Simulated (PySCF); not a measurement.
## Computed properties of Al2(mu-Cl)2(H)4 (Al2Cl2H4), SMILES [AlH2][Cl].[Cl][AlH2] (of the two monomers; the molecule is their bridged dimer), neutral, multiplicity 1

Al2(mu-Cl)2(H)4 (Al2Cl2H4), SMILES [AlH2][Cl].[AlH2][Cl] (of the two monomers; the molecule is their bridged dimer), neutral, multiplicity 1. Geometry: PBE0-D3(BJ)/def2-SVP. The isomer is the one that the SMILES or the coordinates give; other isomers of the formula were not compared. Other conformers were not sampled. All values are computed for the isolated molecule unless a solvent is named; none is compared with measurement here.

**Structure.** The optimised structure has D2h symmetry. All 18 harmonic modes at PBE0-D3(BJ)/def2-SVP (PySCF) are real, so it is a minimum.

**Vibrations.** The strongest infrared lines (harmonic, unscaled, degenerate partners summed) lie at 735 cm⁻¹ (632 km/mol, H 96 %), 714 cm⁻¹ (558 km/mol, H 88 %, Al 12 %), 1999 cm⁻¹ (408 km/mol, H 94 %). The softest mode is at 39 cm⁻¹ and the zero-point energy is 20.3 kcal/mol.

**Electronic structure.** HF/def2-TZVP (PySCF) places the frontier levels at -11.58 and 1.92 eV, a gap of 13.50 eV, and gives a dipole moment of 0.00 D and a mean polarisability of 70.7 bohr³.

**Excitations.** TDA-M06-2X/def2-SVPD (PySCF) has S1 at 6.40 eV (194 nm, f = 0.000, dark); the most intense of the 10 singlets computed lies at 7.87 eV (f = 0.18). T1 (TDA) is at 6.07 eV, 0.33 eV under S1. No vertical singlet excitation falls in the visible range (under 3.1 eV).

**NMR.** GIAO shifts at KT2/pcSseg-1 (PySCF) (non-relativistic, atoms alike by connectivity averaged): ¹H at 5.2 ppm against TMS. Without spin–orbit terms, shifts of atoms bonded to Cl or Br come out too high.
